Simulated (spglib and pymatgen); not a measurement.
Simulated powder pattern, Cu Kα1, λ = 1.54056 Å (kinematic, ideal powder, no thermal factors, no anomalous dispersion; the 14 strongest lines at most, above 1 %, up to 2θ = 90°):

```json
[
 {"2θ (°)": "14.61", "I/Imax (%)": "11"},
 {"2θ (°)": "23.97", "I/Imax (%)": "33"},
 {"2θ (°)": "28.18", "I/Imax (%)": "12"},
 {"2θ (°)": "38.33", "I/Imax (%)": "35"},
 {"2θ (°)": "42.16", "I/Imax (%)": "79"},
 {"2θ (°)": "44.85", "I/Imax (%)": "100"},
 {"2θ (°)": "49.07", "I/Imax (%)": "41"},
 {"2θ (°)": "51.48", "I/Imax (%)": "7.9"},
 {"2θ (°)": "55.33", "I/Imax (%)": "17"},
 {"2θ (°)": "58.28", "I/Imax (%)": "10"},
 {"2θ (°)": "66.65", "I/Imax (%)": "12"},
 {"2θ (°)": "74.51", "I/Imax (%)": "9.7"},
 {"2θ (°)": "77.06", "I/Imax (%)": "40"},
 {"2θ (°)": "78.96", "I/Imax (%)": "15"}
]
```

Task: To which candidate does the pattern belong?
A. Ta(NiTe)2, Pnma (No. 62), a = 6.4713 Å, b = 3.5765 Å, c = 18.0238 Å, α = β = γ = 90.00°
B. Ta2NiSe7, C2/m (No. 12), a = 14.6834 Å, b = 3.5150 Å, c = 18.6495 Å, α = γ = 90.00°, β = 107.78°
C. Ta3(Ni10B3)2, Fm-3m (No. 225), a = b = c = 10.4924 Å, α = β = γ = 90.00°
D. Ta4Ni2N, Fd-3m, origin choice 1 (No. 227), a = b = c = 11.6174 Å, α = β = γ = 90.00°

Result: C, Ta3(Ni10B3)2, Fm-3m (No. 225), a = b = c = 10.4924 Å, α = β = γ = 90.00°

Other candidates: Ta4Ni2N, DFT-relaxed, Materials Project mp-1192944; Ta(NiTe)2, DFT-relaxed, Materials Project mp-28667; Ta2NiSe7, DFT-relaxed, Materials Project mp-541183.

Structure: Materials Project mp-1194177, relaxed with DFT. By spglib and pymatgen, symprec 0.01 Å.
